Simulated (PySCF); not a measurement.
A run for PySCF: R-B3LYP/6-31G* on CH5N (SMILES CN) with ghost functions, monomers drawn apart or pushed together.

```python
from pyscf import gto, scf, dft, mp
from pyscf.data.elements import chemcore

mol = gto.M(
    atom='''
    C     0.31367857   -0.67788334    5.56846520
    N    -0.79935441    0.01285774    4.91892634
    H     1.18911836   -0.02688799    5.56525518
    H     0.56896162   -1.56614333    4.98865648
    H     0.12458199   -0.98864809    6.60398880
    H    -1.04205963    0.86116506    5.41590561
    H    -1.62651512   -0.57093891    4.89907949
    ghost-As    0.32977879    0.00289968    0.65630725
    ghost-H   -0.59849015    1.20804219    0.64691996
    ghost-H    0.94950205    0.40042078   -0.69105620
    ghost-H    1.40810370    0.74499583    1.43212234
    ''',
    basis='6-31g*',
    cart=True,
    charge=0, spin=0, verbose=3, max_memory=1800)
mf = dft.RKS(mol, xc='b3lyp')
mf.conv_tol = 1e-8
mf.max_cycle = 100
mf.kernel()
if not mf.converged:
    mf = mf.newton().run(mf.mo_coeff, mf.mo_occ)
```

Output:

```
converged SCF energy = -95.854106448225
```

The calculation finished and met its thresholds.

Cost: around 13 core-seconds (rough).
